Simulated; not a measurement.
In doubt: masses and optical values from hybrid runs of this build are listed as unsure (in some of the runs), which bears on the screening that GW takes from such a start.

System: Ge2WN4 (monolayer).

The cell holds 7 atoms: 1 W, 4 N and 2 Ge. Cell: a = 3.023 Å, b = 3.023 Å, c = 38.000 Å, α = 90.0°, β = 90.0°, γ = 120.0°. Vacuum lies along c.

```xyz
7
Lattice="3.0226 0.0000 0.0000 -1.5113 2.6176 0.0000 0.0000 0.0000 38.0000" Properties=species:S:1:pos:R:3
W     0.0000    0.0000   19.0000
N     0.0000    1.7451   20.2170
N     0.0000    1.7451   17.7830
Ge    0.0000    1.7451   22.0945
Ge    0.0000    1.7451   15.9055
N     1.5113    0.8725   22.7096
N     1.5113    0.8725   15.2904
```

The structure was relaxed with PBE. The runs that relaxed it are not among those shown. Spin-orbit coupling is left out unless a run names it.

Gaps computed with an electronic-structure code without a self-energy: HSE06 1.64 eV and PBE0 2.28 eV.

Q: What gap should G0W0 on HSE06 give (6×6×1 mesh, 166 empty bands, screening to 39 eV, PAW set soft_1 files)?

About 2.11 eV: on its mesh the run moves the gap from 1.64 eV by +0.47 eV. Among the scalar-relativistic levels given, PBE0 is nearest (+0.17 eV). Bands and cutoff are finite, so the gap is not at the basis limit. The miss can reach some tenths of an eV and take either sign; the mesh is an error of its own. Mesh or cutoff lie under what a gap needs, so these runs test behaviour and cost; their gaps are not to be quoted. The mesh in the plane is coarse for a sheet; gap and any exciton binding can still move on denser ones. The many-body steps are scalar-relativistic: spin-orbit coupling is not in them.

Measured cost of this study's runs, whether or not they are used above (Ge2WN4, 7 atoms, k-mesh 6×6×1, cutoff 420 eV), all on 4 threads of Arm Neoverse V1, shared host:

| run | level | empty bands | screening cutoff | frequencies | wall time |
| --- | --- | --- | --- | --- | --- |
| SCF and bands | HSE06 | – | – | – | 1.7 min |
| G0W0 | HSE06 | 166 | 39 eV | contour deformation | 4.3 min |
| SCF and bands | PBE0 | – | – | – | 1.8 min |

[Paths, hosts, dates, memory and timing lines, banners, echoed tables and standing remarks are left out of the program output.]

[Logs are printed without paths, hosts, clocks, repeated set-up lines and the standing remarks that a program may print on its own settings, such as how far it seeks lower states.]

[Runs of the session that timed out or met a known fault of the program may be left out.]

[Cells called generated may have been cut or substituted from an entry of the Crystallography Open Database or the Materials Project.]

[Hosts, paths, dates, database ids (printed as entryN), source tags and the programs' standing remarks are cut or masked in the printed files.]
